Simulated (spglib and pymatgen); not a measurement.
LaAlPt: a form to analyse

```
CELL_PARAMETERS angstrom
      7.31232     0.00000     0.00000
      0.00000     4.57807     0.00000
      0.00000     0.00000     7.78403
ATOMIC_POSITIONS crystal
  La 0.03956 0.25000 0.32586
  La 0.96044 0.75000 0.67414
  La 0.46044 0.75000 0.82586
  La 0.53956 0.25000 0.17414
  Al 0.13904 0.25000 0.93353
  Al 0.86096 0.75000 0.06647
  Al 0.36096 0.75000 0.43353
  Al 0.63904 0.25000 0.56647
  Pt 0.28917 0.25000 0.61899
  Pt 0.71083 0.75000 0.38101
  Pt 0.21083 0.75000 0.11899
  Pt 0.78917 0.25000 0.88101
```

### Question
Give the reciprocal lattice vectors (with 2π) and the volume of the Brillouin zone.

### Answer
rows in 1/Å:
```
0.8593  0.0000  0.0000
0.0000  1.3725  0.0000
0.0000  0.0000  0.8072
```

Zone volume 0.9519 Å⁻³.

### Question
Reduce the Γ-centred 6×10×6 Monkhorst–Pack mesh by symmetry and time reversal: how many points are left?

### Answer
96 of 360.

The structure is the DFT-relaxed one (GGA, GGA+U or r2SCAN) of Materials Project entry mp-1103109. Analysis: spglib and pymatgen, 0.01 Å.
